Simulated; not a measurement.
Species: isopropyl alcohol, C$_{3}$H$_{8}$O (charge 0, singlet). 
Geometry from a B3LYP-D3(BJ)/def2-TZVP optimisation:
SMILES: OC(C)C
```xyz
12

O      0.0347     1.3712    -0.1556
C     -0.0020     0.0373     0.3642
H      0.8765     1.7719     0.0865
H      0.0091     0.0792     1.4623
C     -1.3197    -0.5631    -0.0881
C      1.1999    -0.7688    -0.1098
H     -1.3550    -0.6146    -1.1781
H      1.2108    -0.8247    -1.2002
H     -2.1540     0.0500     0.2534
H      2.1353    -0.3089     0.2197
H     -1.4404    -1.5708     0.3127
H      1.1710    -1.7843     0.2909
```

Basis-set convergence of Hartree-Fock and CCSD(T) correlation energies (hartree) with the program. Correlated levels leave the core frozen unless marked. No spin-orbit coupling. Non-relativistic.

```csv
basis,functions,E(HF),"E(corr, CCSD(T))",rough core time
cc-pVDZ,96,-193.13440,-0.69312,under 20 s
cc-pVTZ,232,___,___,3 min
```

Task: Some entries are withheld; supply them.

Result: 
- cc-pVTZ, E(HF): -193.19479
- cc-pVTZ, E(corr, CCSD(T)): -0.84619
